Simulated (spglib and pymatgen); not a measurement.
**K₂CuF₄: one structure**

```cif
data_Cu8F32K16
_chemical_formula_sum 'K16 Cu8 F32'
_space_group_name_H-M_alt 'I4/mcm'
_space_group_IT_number 140
_space_group_name_Hall '-I 4 2c'
_cell_length_a 5.80139
_cell_length_b 5.80139
_cell_length_c 25.28779
_cell_angle_alpha 90.000
_cell_angle_beta 90.000
_cell_angle_gamma 90.000
loop_
_atom_site_label
_atom_site_type_symbol
_atom_site_symmetry_multiplicity
_atom_site_Wyckoff_symbol
_atom_site_fract_x
_atom_site_fract_y
_atom_site_fract_z
_atom_site_occupancy
K1 K 8 f 0.00000 0.00000 0.07120 1
K2 K 8 g 0.00000 0.50000 0.17950 1
Cu1 Cu 4 d 0.00000 0.50000 0.00000 1
Cu2 Cu 4 a 0.00000 0.00000 0.25000 1
F1 F 8 f 0.00000 0.00000 0.17430 1
F2 F 8 e 0.25000 0.25000 0.25000 1
F3 F 8 g 0.00000 0.50000 0.07690 1
F4 F 8 h 0.26850 0.23150 0.00000 1
```

Problem. List the strongest reflections for Cu Kα radiation (λ = 1.54184 Å).

Solution. Simulated powder pattern, Cu Kα, λ = 1.54184 Å (kinematic, ideal powder, no thermal factors, no anomalous dispersion; the 30 strongest lines at most, above 1 %, up to 2θ = 90°):

```
2θ (°)  d (Å)  I/Imax (%)             hkl
------  -----  ----------  --------------
14.01   6.322          90           (004)
22.79   3.902          31           (112)
30.41   2.940          96           (116)
30.83   2.901         100           (200)
41.97   2.153          32        (1 1 10)
42.29   2.137          17           (208)
42.92   2.107          30  (0 0 12)+(217)
44.15   2.051          77           (220)
46.55   1.951          16           (224)
50.25   1.816         7.0           (312)
53.77   1.705          20        (2 0 12)
54.56   1.682          34           (316)
58.39   1.580         8.4  (0 0 16)+(323)
62.55   1.485          17        (3 1 10)
63.27   1.470          30  (2 2 12)+(327)
64.22   1.450          21           (400)
66.10   1.414         4.6  (404)+(2 1 15)
67.49   1.388         7.0  (2 0 16)+(413)
70.91   1.329         2.4        (1 1 18)
72.70   1.301         7.3           (336)
72.92   1.297          13           (420)
76.02   1.252          13        (2 2 16)
79.72   1.203         4.1        (3 3 10)
79.94   1.200         2.7  (428)+(4 1 11)
80.37   1.195          13        (4 0 12)
83.38   1.159         1.4  (2 0 20)+(431)
87.44   1.115         2.7        (3 1 18)
88.30   1.107         6.0        (1 1 22)
88.51   1.105         9.2  (4 2 12)+(437)
89.15   1.098         8.7           (516)
```

The structure is the DFT-relaxed one (GGA, GGA+U or r2SCAN) of Materials Project entry mp-560238. (spglib and pymatgen; tolerance 0.01 Å.)
